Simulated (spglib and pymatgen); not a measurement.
# K3Na structure problem

The cell below is in an arbitrary setting: basis, origin, orientation and order of atoms are not standard.

```cif
data_K6Na2
_chemical_formula_sum 'K6 Na2'
_space_group_name_H-M_alt 'P 1'
_space_group_IT_number 1
_cell_length_a 17.43211
_cell_length_b 9.16199
_cell_length_c 15.86903
_cell_angle_alpha 30.000
_cell_angle_beta 24.449
_cell_angle_gamma 37.966
loop_
_space_group_symop_operation_xyz
  'x, y, z'
loop_
_atom_site_label
_atom_site_type_symbol
_atom_site_fract_x
_atom_site_fract_y
_atom_site_fract_z
_atom_site_occupancy
K1 K 0.90208 0.19738 0.92883 1
K2 K 0.40208 0.19738 0.08535 1
K3 K 0.90208 0.68216 0.92883 1
K4 K 0.40208 0.68216 0.60057 1
K5 K 0.40208 0.71260 0.08535 1
K6 K 0.90208 0.71260 0.41361 1
Na1 Na 0.90208 0.19738 0.42376 1
Na2 Na 0.40208 0.19738 0.59042 1
```

Question: What is the symmetry of this crystal? Give space group, standard cell and sites.

Answer: Hexagonal, point group 6/mmm, Pearson symbol hP8; the primitive cell holds 8 atoms. Sites, in one of the equivalent choices of origin:

Space group P6₃/mmc (No. 194); a = b = 9.162 Å, c = 7.215 Å, α = β = 90.00°, γ = 120.00°

```csv
atom,site,symmetry,x,y,z
K,6h,mm2,0.1717,0.3435,0.2500
Na,2d,-6m2,0.6667,0.3333,0.2500
```

Structure: Materials Project mp-1184919, relaxed with DFT. Analysis: spglib and pymatgen, 0.01 Å.
